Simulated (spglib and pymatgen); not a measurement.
Space group P4/mbm (No. 127); a = b = 7.322 Å, c = 3.473 Å, α = β = γ = 90.00°

```
atom  site  symmetry       x       y       z
----  ----  --------  ------  ------  ------
Er      4h      m.2m  0.3259  0.1741  0.5000
In      2a     4/m..  0.0000  0.0000  0.0000
Ni      4g      m.2m  0.1191  0.3809  0.0000
```

Generate every atomic position in the conventional cell.

10 atoms, in fractional coordinates:

```
atom       x       y       z
----  ------  ------  ------
Er    0.1741  0.6741  0.5000
Er    0.3259  0.1741  0.5000
Er    0.6741  0.8259  0.5000
Er    0.8259  0.3259  0.5000
In    0.0000  0.0000  0.0000
In    0.5000  0.5000  0.0000
Ni    0.1191  0.3809  0.0000
Ni    0.3809  0.8809  0.0000
Ni    0.6191  0.1191  0.0000
Ni    0.8809  0.6191  0.0000
```

The structure is the DFT-relaxed one (GGA, GGA+U or r2SCAN) of Materials Project entry mp-1079954. Analysis: spglib and pymatgen, 0.01 Å.
